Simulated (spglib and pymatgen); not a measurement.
## CeFe9Si4 structure problem

Space group I4/mcm (No. 140); a = b = 7.792 Å, c = 11.542 Å, α = β = γ = 90.00°

```tsv
atom	site	symmetry	x	y	z
Ce	4a	422	0.0000	0.0000	0.2500
Fe	16k	m..	0.2007	0.0667	0.0000
Fe	16l	..m	0.3760	0.1240	0.1789
Fe	4d	m.mm	0.0000	0.5000	0.0000
Si	16l	..m	0.1714	0.3286	0.1210
```

Q: List the spots of the zero-order Laue zone for the beam along [210].

A: one of each Friedel pair, out to 0.69 1/Å (kinematic intensities, thin crystal, no double diffraction; above 0.5 % of the strongest):

```json
[
 {"hkl": "002", "g (1/Å)": "0.173", "d (Å)": "5.771", "I (%)": "2.6"},
 {"hkl": "1 -2 1", "g (1/Å)": "0.300", "d (Å)": "3.336", "I (%)": "1.6"},
 {"hkl": "1 -2 -1", "g (1/Å)": "0.300", "d (Å)": "3.336", "I (%)": "1.6"},
 {"hkl": "004", "g (1/Å)": "0.347", "d (Å)": "2.885", "I (%)": "51"},
 {"hkl": "1 -2 3", "g (1/Å)": "0.387", "d (Å)": "2.583", "I (%)": "0.6"},
 {"hkl": "1 -2 -3", "g (1/Å)": "0.387", "d (Å)": "2.583", "I (%)": "0.6"},
 {"hkl": "1 -2 5", "g (1/Å)": "0.520", "d (Å)": "1.924", "I (%)": "57"},
 {"hkl": "1 -2 -5", "g (1/Å)": "0.520", "d (Å)": "1.924", "I (%)": "57"},
 {"hkl": "006", "g (1/Å)": "0.520", "d (Å)": "1.924", "I (%)": "100"},
 {"hkl": "2 -4 0", "g (1/Å)": "0.574", "d (Å)": "1.742", "I (%)": "35"},
 {"hkl": "2 -4 4", "g (1/Å)": "0.670", "d (Å)": "1.491", "I (%)": "14"},
 {"hkl": "2 -4 -4", "g (1/Å)": "0.670", "d (Å)": "1.491", "I (%)": "14"},
 {"hkl": "008", "g (1/Å)": "0.693", "d (Å)": "1.443", "I (%)": "45"}
]
```

Structure: Materials Project mp-1193262, relaxed with DFT. (spglib and pymatgen; tolerance 0.01 Å.)
